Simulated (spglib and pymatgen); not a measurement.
Total pair distribution g(r) of the ideal crystal, all pairs weighted alike, broadened by a Gaussian of σ = 0.08 Å:

(r (Å), g(r)): (2.8, 0.00); (2.9, 0.01); (3.0, 0.30); (3.1, 3.34); (3.2, 7.84); (3.3, 3.86); (3.4, 0.40); (3.5, 0.19); (3.6, 1.98); (3.7, 4.41); (3.8, 2.07); (3.9, 0.20); (4.0, 0.00); (4.1, 0.00); (4.2, 0.00); (4.3, 0.00); (4.4, 0.00); (4.5, 0.00); (4.6, 0.00); (4.7, 0.00); (4.8, 0.00); (4.9, 0.00); (5.0, 0.05); (5.1, 1.02); (5.2, 3.96); (5.3, 3.24); (5.4, 0.55); (5.5, 0.02); (5.6, 0.00); (5.7, 0.00); (5.8, 0.00); (5.9, 0.07); (6.0, 1.33)

### Question
To which candidate does the pair distribution belong?
A) CdSe, F-43m (No. 216), a = b = c = 6.1405 Å, α = β = γ = 90.00°
B) HoCd, Pm-3m (No. 221), a = b = c = 3.7049 Å, α = β = γ = 90.00°
C) HoIr, Pm-3m (No. 221), a = b = c = 3.3899 Å, α = β = γ = 90.00°
D) YHo, P-6m2 (No. 187), a = b = 3.6110 Å, c = 5.7992 Å, α = β = 90.00°, γ = 120.00°

### Answer
B, HoCd, Pm-3m (No. 221), a = b = c = 3.7049 Å, α = β = γ = 90.00°

Other candidates: YHo, DFT-relaxed, Materials Project mp-1215900; CdSe, DFT-relaxed, Materials Project mp-2691; HoIr, DFT-relaxed, Materials Project mp-11476.

Coordinates from mp-170 of the Materials Project (computed, not measured). Worked out with spglib and pymatgen to 0.01 Å.
